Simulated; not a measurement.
Related cells compared by their density of states at the Fermi level.

Cell A: ScC (rock salt, Fm-3m), 16 atoms in the cell, a perfect crystal on lattice vectors that match the other cells'; this is a cell from a database of computed structures that this text hasn't matched to a measured one, k-point mesh 6×6×6 on the run's own vectors.

Cell B: a supercell of 16 sites of ScC (rock salt, Fm-3m) with one empty C site amid 6 Sc; the host is a cell from a database of computed structures that this text hasn't matched to a measured one; spin state with PBE: run without spin, k-point mesh 6×6×6.
```yaml
crystal:
  lattice:
    - [6.61978, 0.00000, 0.00000]
    - [3.30989, 5.73290, 0.00000]
    - [3.30989, 1.91097, 5.40503]
  atoms:
    - { symbol: Sc, position: [0.00000, 0.00000, 0.00000] }
    - { symbol: Sc, position: [0.98674, 0.98674, 0.51326] }
    - { symbol: C, position: [0.25000, 0.25000, 0.75000] }
    - { symbol: Sc, position: [0.98674, 0.51326, 0.98674] }
    - { symbol: C, position: [0.25000, 0.75000, 0.25000] }
    - { symbol: Sc, position: [0.98674, 0.51326, 0.51326] }
    - { symbol: C, position: [0.25000, 0.75000, 0.75000] }
    - { symbol: Sc, position: [0.51326, 0.98674, 0.98674] }
    - { symbol: C, position: [0.75000, 0.25000, 0.25000] }
    - { symbol: Sc, position: [0.51326, 0.98674, 0.51326] }
    - { symbol: C, position: [0.75000, 0.25000, 0.75000] }
    - { symbol: Sc, position: [0.51326, 0.51326, 0.98674] }
    - { symbol: C, position: [0.75000, 0.75000, 0.25000] }
    - { symbol: Sc, position: [0.50000, 0.50000, 0.50000] }
    - { symbol: C, position: [0.75000, 0.75000, 0.75000] }
```

All numbers come from an electronic-structure code, plane waves with PAW, the program's default PAW set, cutoff 420 eV. The structures are at rest with PBE, within the held lattices. Neutral cells; Fermi-Dirac smearing of at most 0.05 eV in the solids, energies taken to zero width. Cells are local rest points, mostly with their start's symmetry. Values are for these cell sizes. A dispersion term ran beside these levels; it doesn't touch the electrons. Both spins, broadened by a Gaussian of 0.2 eV on the run's mesh.

Problem. Predict the density of states at the Fermi level (states/eV per atom) of each cell with PBE.

Solution. 
```csv
system,PBE
A,0.74
B,0.55
```

With PBE the value of A exceeds that of B by 0.19 states/eV per atom.
